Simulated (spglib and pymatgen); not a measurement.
Data:

```
CELL_PARAMETERS angstrom
      3.94807     0.00000     0.00000
     -1.97404     3.41913     0.00000
      0.00000     0.00000    16.21994
ATOMIC_POSITIONS crystal
  Nd 0.00000 0.00000 0.00000
  Nd 0.00000 0.00000 0.50000
  Nd 0.00000 0.00000 0.75000
  Nd 0.00000 0.00000 0.25000
  Ni 0.66667 0.33333 0.87497
  Ni 0.33333 0.66667 0.12503
  Ni 0.33333 0.66667 0.37497
  Ni 0.66667 0.33333 0.62503
  P  0.66667 0.33333 0.37514
  P  0.33333 0.66667 0.62486
  P  0.33333 0.66667 0.87514
  P  0.66667 0.33333 0.12486
```

### Question
What is the symmetry of this crystal? Give space group, standard cell and sites.

### Answer
Hexagonal, point group 6/mmm, Pearson symbol hP12; the primitive cell holds 12 atoms. Sites, in one of the equivalent choices of origin:

Space group P6₃/mmc (No. 194); a = b = 3.9481 Å, c = 16.2199 Å, α = β = 90.00°, γ = 120.00°

| atom | site | symmetry | x | y | z |
|---|---|---|---|---|---|
| Nd | 2a | -3m. | 0.0000 | 0.0000 | 0.0000 |
| Nd | 2b | -6m2 | 0.0000 | 0.0000 | 0.2500 |
| Ni | 4f | 3m. | 0.3333 | 0.6667 | 0.1250 |
| P | 4f | 3m. | 0.6667 | 0.3333 | 0.1249 |

Structure: Materials Project mp-1102901, relaxed with DFT. Worked out with spglib and pymatgen to 0.01 Å.
